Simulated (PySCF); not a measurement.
Gas-phase reaction: GaBr₃ + 5 HCl = GaH₂Cl + 2 Cl₂ + 3 HBr

Method: PySCF energies plus ideal-gas RRHO corrections (1 bar). † marks an energy on the PBE0/def2-TZVP geometry and frequencies; other levels use their own. 6-31G* has spherical d functions here. All species are closed-shell singlets. Br, Ga: all electrons, no relativistic terms. GaH₂Cl: computed as isolated molecules; such fragments, hydroxides, amides, oligomers or adducts are transient or little studied in the gas.

HF/def2-TZVP† gives ΔH°(298 K) = 625 kJ.

### Question
What do ωB97M-V/def2-TZVP†, HF/6-31G*, ωB97X-V/def2-TZVP† give?

### Answer
ωB97M-V/def2-TZVP†: 576 kJ; HF/6-31G*: 615 kJ; ωB97X-V/def2-TZVP†: 580 kJ. For scale, ΔH°(298 K) is 625 kJ at this level, 576 kJ at ωB97M-V/def2-TZVP†, and runs from 414 to 665 kJ over the 20 levels computed.
